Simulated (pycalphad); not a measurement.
# Phase fractions of Mg-4.8Zn-1.14Cu (at.%)

All values are pycalphad results on the COST 507 light-alloy database (1999) (1 atm), not direct measurements. The data set is of 1999 and partly superseded. Amounts are mole fractions of atoms. Kinetics are ignored, which matters at the lower temperatures.

```csv
T (°C),liquid,hcp,LAVES_C15,LAVES_C36,MGZN
602,1.000,-,-,-,-
577,0.650,0.350,-,-,-
552,0.476,0.524,-,-,-
527,0.372,0.628,-,-,-
502,0.304,0.696,-,-,-
477,0.256,0.744,-,-,-
452,0.221,0.779,-,-,-
427,0.099,0.871,0.031,-,-
402,-,0.941,0.030,0.029,-
377,-,0.938,0.017,0.045,-
352,-,0.935,0.006,0.060,-
327,-,0.932,-,0.068,-
302,-,0.930,-,0.070,-
277,-,0.928,-,0.072,-
252,-,0.926,-,0.074,-
227,-,0.924,-,0.076,-
202,-,0.922,-,0.078,-
177,-,0.920,-,0.080,-
152,-,0.918,-,0.082,-
127,-,0.917,-,0.083,-
102,-,0.915,-,0.084,0.001
77,-,0.912,-,0.081,0.007
```

Database names, with the compositions (at.%) that they take in these runs: LAVES_C15: Zn 42-45 Mg 33 Cu 22-24; LAVES_C36: Zn 49-53 Mg 33 Cu 13-17; MGZN: Mg 48 Zn 46 Cu 6.
